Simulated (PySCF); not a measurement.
Gas-phase reaction: 2 SiHF2 + 3 O ⇌ SiF2(OH)2 + SiOF2

Computed with PySCF and rigid-rotor harmonic-oscillator thermochemistry at 1 bar. † marks an energy on the PBE0/def2-TZVP geometry and frequencies. Open shells (unrestricted): SiHF2 (multiplicity 2), O (multiplicity 3); the rest are closed-shell singlets. Spin-orbit splitting is ignored; it lowers the true energy and changes the entropy of O. SiHF2, SiF2(OH)2, SiOF2: computed as isolated molecules; such fragments, hydroxides, amides, oligomers or adducts are transient or little studied in the gas.

BLYP/def2-TZVP† gives ΔH°(298 K) = -1893 kJ.

Task: What do r2SCAN/def2-TZVP†, ωB97M-V/def2-TZVP†, PBE0/def2-SVP† give?

Result: r2SCAN/def2-TZVP†: -1904 kJ; ωB97M-V/def2-TZVP†: -1936 kJ; PBE0/def2-SVP†: -1810 kJ. For scale, ΔH°(298 K) is -1893 kJ at this level, -1936 kJ at ωB97M-V/def2-TZVP†, and runs from -3022 to -1106 kJ over the 20 levels computed.
